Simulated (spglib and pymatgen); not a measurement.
## SrCa3(CuO3)2: one structure

```cif
data_Ca6Cu4O12Sr2
_chemical_formula_sum 'Sr2 Ca6 Cu4 O12'
_space_group_name_H-M_alt 'Cm'
_space_group_IT_number 8
_space_group_name_Hall 'C -2y'
_cell_length_a 12.75953
_cell_length_b 3.86730
_cell_length_c 6.70503
_cell_angle_alpha 90.000
_cell_angle_beta 105.230
_cell_angle_gamma 90.000
loop_
_space_group_symop_operation_xyz
  'x, y, z'
  'x, -y, z'
  'x+1/2, y+1/2, z'
  'x+1/2, -y+1/2, z'
loop_
_atom_site_label
_atom_site_type_symbol
_atom_site_symmetry_multiplicity
_atom_site_Wyckoff_symbol
_atom_site_fract_x
_atom_site_fract_y
_atom_site_fract_z
_atom_site_occupancy
Sr1 Sr 2 a 0.35100 0.50000 0.17550 1
Ca1 Ca 2 a 0.35130 0.50000 0.67560 1
Ca2 Ca 2 a 0.14790 0.00000 0.82150 1
Ca3 Ca 2 a 0.14820 0.00000 0.32660 1
Cu1 Cu 2 a 0.49920 0.00000 0.99580 1
Cu2 Cu 2 a 0.00090 0.50000 0.50420 1
O1 O 2 a 0.16050 0.50000 0.57980 1
O2 O 2 a 0.15530 0.50000 0.07820 1
O3 O 2 a 0.33940 0.00000 0.42960 1
O4 O 2 a 0.33960 0.00000 0.90990 1
O5 O 2 a 0.00350 0.00000 0.50790 1
O6 O 2 a 0.00320 0.00000 0.99540 1
```

Problem. Treat the ions as point charges Sr +2, Ca +2, Cu +2, O -2: what are the Madelung potentials and the lattice sum per formula unit?

Solution. Ewald energy -257.12 eV per SrCa3(CuO3)2 (-24809 kJ/mol). Potentials: Sr (2a) -19.47 V, Ca (2a at 0.351, 0.500, 0.676) -21.03 V, Ca (2a at 0.148, 0.000, 0.822) -20.98 V, Ca (2a at 0.148, 0.000, 0.327) -20.68 V, Cu (2a at 0.499, 0.000, 0.996) -23.94 V, Cu (2a at 0.001, 0.500, 0.504) -23.47 V, O (2a at 0.160, 0.500, 0.580) 20.14 V, O (2a at 0.155, 0.500, 0.078) 20.30 V, O (2a at 0.339, 0.000, 0.430) 20.49 V, O (2a at 0.340, 0.000, 0.910) 20.52 V, O (2a at 0.004, 0.000, 0.508) 23.23 V, O (2a at 0.003, 0.000, 0.995) 22.89 V (zero of potential: the cell average). This is the point-charge term alone, without repulsion, polarisation or covalency.

Structure: Materials Project mp-1218400, relaxed with DFT. (spglib and pymatgen; tolerance 0.01 Å.)
